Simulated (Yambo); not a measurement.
```
CELL_PARAMETERS angstrom
      1.99730     1.15314     7.45367
     -1.99730     1.15314     7.45367
      0.00000    -2.30629     7.45367
ATOMIC_POSITIONS crystal
  N  0.50000 0.50000 0.50000
  Cl 0.00000 0.00000 0.00000
  Ba 0.23179 0.23179 0.23179
  Ba 0.76821 0.76821 0.76821
```

Workflow: LDA (Quantum ESPRESSO, PseudoDojo norm-conserving, 84 Ry, without SOC), then G0W0 in Yambo (4×4×4 Γ-centred k mesh, 118 bands and a 6 Ry block in the screening, 118 bands in G with the Bruneval-Gonze terminator, plasmon pole fitted at 27.2 eV).

**Question.** Give the LDA and G0W0 gaps between the band edges found on this mesh, and say where the edges lie.

**Answer.** Edges: F → F. LDA: 0.74 eV; G0W0: 1.63 eV. Nearest settings tried, and what they do to the gap: 91 bands in W, 91 bands in G: +22 meV; 5 Ry block (143 vectors against 173): -21 meV; 2×2×2 mesh: -74 meV. So the settings aren't converged at that level. 

Geometry relaxed with LDA.

The structure is a Materials Project entry; no match was found in the copy of COD used, and its stability was not checked.
